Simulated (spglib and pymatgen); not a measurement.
Rb₃MnO₃ structure problem

```
CELL_PARAMETERS angstrom
      6.89762     0.00000     0.00000
      0.00000    11.85839     0.00000
     -1.03112     0.00000     6.97028
ATOMIC_POSITIONS crystal
  Rb 0.50809 0.72589 0.07385
  Rb 0.49191 0.27411 0.92615
  Rb 0.49191 0.22589 0.42615
  Rb 0.50809 0.77411 0.57385
  Rb 0.03077 0.29100 0.50382
  Rb 0.96923 0.70900 0.49618
  Rb 0.96923 0.79100 0.99618
  Rb 0.03077 0.20900 0.00382
  Rb 0.84059 0.01152 0.64367
  Rb 0.15941 0.98848 0.35633
  Rb 0.15941 0.51152 0.85633
  Rb 0.84059 0.48848 0.14367
  Mn 0.34158 0.99647 0.84384
  Mn 0.65842 0.00353 0.15616
  Mn 0.65842 0.49647 0.65616
  Mn 0.34158 0.50353 0.34384
  O  0.77248 0.61577 0.80018
  O  0.22752 0.38423 0.19982
  O  0.22752 0.11577 0.69982
  O  0.77248 0.88423 0.30018
  O  0.40066 0.07249 0.09080
  O  0.59934 0.92751 0.90920
  O  0.59934 0.57249 0.40920
  O  0.40066 0.42751 0.59080
  O  0.79983 0.37596 0.77268
  O  0.20017 0.62404 0.22732
  O  0.20017 0.87596 0.72732
  O  0.79983 0.12404 0.27268
```

### Question
Write the same structure as an XYZ file.

### Answer

```xyz
28
Lattice="6.8976 0.0000 0.0000 0.0000 11.8584 0.0000 -1.0311 0.0000 6.9703" Properties=species:S:1:pos:R:3 pbc="T T T"
Rb     3.4285     8.6079     0.5148
Rb     2.4380     3.2505     6.4555
Rb     2.9536     2.6787     2.9704
Rb     2.9129     9.1797     3.9999
Rb    -0.3073     3.4508     3.5118
Rb     6.1738     8.4076     3.4585
Rb     5.6582     9.3800     6.9437
Rb     0.2083     2.4784     0.0266
Rb     5.1344     0.1366     4.4866
Rb     0.7321    11.7218     2.4837
Rb     0.2166     6.0658     5.9689
Rb     5.6499     5.7926     1.0014
Mn     1.4860    11.8165     5.8818
Mn     4.3805     0.0419     1.0885
Mn     3.8649     5.8873     4.5736
Mn     2.0015     5.9711     2.3967
O      4.5032     7.3020     5.5775
O      1.3633     4.5563     1.3928
O      0.8477     1.3728     4.8779
O      5.0188    10.4855     2.0923
O      2.6700     0.8596     0.6329
O      3.1965    10.9988     6.3374
O      3.7121     6.7888     2.8522
O      2.1544     5.0696     4.1180
O      4.7202     4.4583     5.3858
O      1.1463     7.4001     1.5845
O      0.6307    10.3875     5.0696
O      5.2358     1.4709     1.9007
```

Structure: Materials Project mp-553971, relaxed with DFT. Worked out with spglib and pymatgen to 0.01 Å.
